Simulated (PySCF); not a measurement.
Gas-phase reaction: 2 InCl3 + H2 = 2 InHCl2 + Cl2

Energies from PySCF, thermal terms from the rigid-rotor harmonic-oscillator model, ideal gas at 1 bar. † marks an energy on the PBE0/def2-TZVP geometry and frequencies. CCSD(T) freezes the core. All species are closed-shell singlets. In: scalar-relativistic def2 core potential, no spin-orbit coupling. InHCl2: computed as isolated molecules; such fragments, hydroxides, amides, oligomers or adducts are transient or little studied in the gas. CCSD(T) isn't extrapolated to the basis-set limit; its ΔH°(298 K) is 371.1 kJ in def2-SVP and 347.7 kJ in def2-TZVPP. The harmonic model lacks anharmonicity and excited electronic states, which grow with temperature; levels with a mode under 35 cm⁻¹ are left out. Soft modes under 120 cm⁻¹ make the harmonic entropy rough for InCl3, InHCl2.

ΔH° and ΔS° at 298 K: BLYP/def2-TZVP† 316 kJ, 37 J/K; CCSD(T)/def2-SVP† 371 kJ, 37 J/K; CCSD(T)/def2-TZVPP† 348 kJ, 37 J/K.

### Question
With the heat capacities included, give log10 K (1 bar) at 500, 1000, 1600, 1800, 2000 K from BLYP/def2-TZVP†, CCSD(T)/def2-SVP†, CCSD(T)/def2-TZVPP†.

### Answer
```json
[
 {"T (K)": "500", "BLYP/def2-TZVP†": "-31.1", "CCSD(T)/def2-SVP†": "-36.9", "CCSD(T)/def2-TZVPP†": "-34.5"},
 {"T (K)": "1000", "BLYP/def2-TZVP†": "-14.8", "CCSD(T)/def2-SVP†": "-17.7", "CCSD(T)/def2-TZVPP†": "-16.5"},
 {"T (K)": "1600", "BLYP/def2-TZVP†": "-8.7", "CCSD(T)/def2-SVP†": "-10.5", "CCSD(T)/def2-TZVPP†": "-9.8"},
 {"T (K)": "1800", "BLYP/def2-TZVP†": "-7.6", "CCSD(T)/def2-SVP†": "-9.2", "CCSD(T)/def2-TZVPP†": "-8.5"},
 {"T (K)": "2000", "BLYP/def2-TZVP†": "-6.7", "CCSD(T)/def2-SVP†": "-8.1", "CCSD(T)/def2-TZVPP†": "-7.5"}
]
```
